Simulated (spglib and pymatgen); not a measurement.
```yaml
crystal:
  lattice:
    - [9.48094, 0.00000, 0.00000]
    - [0.00000, 9.48094, 0.00000]
    - [0.00000, 0.00000, 2.92964]
  atoms:
    - { symbol: Mg, position: [0.82377, 0.32377, 0.00000] }
    - { symbol: Mg, position: [0.17623, 0.67623, 0.00000] }
    - { symbol: Mg, position: [0.67623, 0.82377, 0.00000] }
    - { symbol: Mg, position: [0.32377, 0.17623, 0.00000] }
    - { symbol: Mn, position: [0.50000, 0.50000, 0.00000] }
    - { symbol: Mn, position: [0.00000, 0.00000, 0.00000] }
    - { symbol: B, position: [0.62540, 0.12540, 0.00000] }
    - { symbol: B, position: [0.37460, 0.87460, 0.00000] }
    - { symbol: B, position: [0.87460, 0.62540, 0.00000] }
    - { symbol: B, position: [0.12540, 0.37460, 0.00000] }
    - { symbol: Ir, position: [0.50000, 0.00000, 0.50000] }
    - { symbol: Ir, position: [0.00000, 0.50000, 0.50000] }
    - { symbol: Ir, position: [0.71436, 0.57174, 0.50000] }
    - { symbol: Ir, position: [0.28564, 0.42826, 0.50000] }
    - { symbol: Ir, position: [0.42826, 0.71436, 0.50000] }
    - { symbol: Ir, position: [0.57174, 0.28564, 0.50000] }
    - { symbol: Ir, position: [0.21436, 0.92826, 0.50000] }
    - { symbol: Ir, position: [0.78564, 0.07174, 0.50000] }
    - { symbol: Ir, position: [0.92826, 0.78564, 0.50000] }
    - { symbol: Ir, position: [0.07174, 0.21436, 0.50000] }
```

Q: Give the reciprocal lattice vectors (with 2π) and the volume of the Brillouin zone.

A: rows in 1/Å:
```
0.6627  0.0000  0.0000
0.0000  0.6627  0.0000
0.0000  0.0000  2.1447
```

Zone volume 0.9419 Å⁻³.

Q: Reduce the Γ-centred 3×3×8 Monkhorst–Pack mesh by symmetry and time reversal: how many points are left?

A: 15 of 72.

The structure is the DFT-relaxed one (GGA, GGA+U or r2SCAN) of Materials Project entry mp-1189623. (spglib and pymatgen; tolerance 0.01 Å.)
